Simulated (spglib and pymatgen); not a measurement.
Film: CsGdO2, P6₃/mmc (No. 194), a = b = 3.5911 Å, c = 13.6986 Å, α = β = 90.00°, γ = 120.00°.

Substrate: CaF2, Fm-3m (No. 225), a = b = c = 5.5160 Å, α = β = γ = 90.00°; face (111).

Q: How well do low-index faces of CsGdO2 match CaF2 (111)? Give a small common cell within about 3 % in length and 1 % in angle.

A: One answer among several that fit: lattice matching after Zur and McGill, cells up to 250 Å², about 3 % in length and 1 % in angle, strain as put on the film; geometry alone, chemistry at the interface ignored.

| film face | film meshes | substrate meshes | area (Å²) | side 1 (Å) | side 2 (Å) | angle (°) | strain 1 (%) | strain 2 (%) |
|---|---|---|---|---|---|---|---|---|
| (001) | 16 | 13 | 171.3 | 14.06 | 14.06 | 60.0 | -2.1 | -2.1 |
| (100) | none | – | – | – | – | – | – | – |
| (110) | none | – | – | – | – | – | – | – |
| (101) | none | – | – | – | – | – | – | – |

CaF2: Coordinates from mp-2741 of the Materials Project (computed, not measured).

The structure is the DFT-relaxed one (GGA, GGA+U or r2SCAN) of Materials Project entry mp-755651. Worked out with spglib and pymatgen to 0.01 Å.
